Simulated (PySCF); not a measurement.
Gas-phase reaction: 2 InF3 + 3 I2 → 2 InI3 + 6 F

Method: PySCF energies (xtb for GFN2) plus ideal-gas RRHO corrections (1 bar). † marks an energy on the PBE0/def2-TZVP geometry and frequencies; other levels use their own. Open shells (unrestricted): F (multiplicity 2); the rest are closed-shell singlets. GFN2 has no spin-polarisation term. Spin-orbit splitting is ignored; it lowers the true energy and changes the entropy of F. I, In: scalar-relativistic def2 core potential, no spin-orbit coupling.

| level | ΔH°(298 K), kJ |
|---|---|
| BLYP/def2-TZVP† | 1639 |
| GFN2-xTB | … |
| HF/def2-TZVP† | … |
| PBE/def2-SVP | 1592 |
| PBE/def2-TZVP† | … |
| PBE0/def2-SVP† | 1352 |
| LDA/def2-TZVP† | … |
| ωB97M-V/def2-TZVP† | 1501 |

Problem. Some entries are withheld; supply them.

Solution. 
- GFN2-xTB, ΔH°(298 K), kJ: 1413
- HF/def2-TZVP†, ΔH°(298 K), kJ: 671
- PBE/def2-TZVP†, ΔH°(298 K), kJ: 1649
- LDA/def2-TZVP†, ΔH°(298 K), kJ: 1960
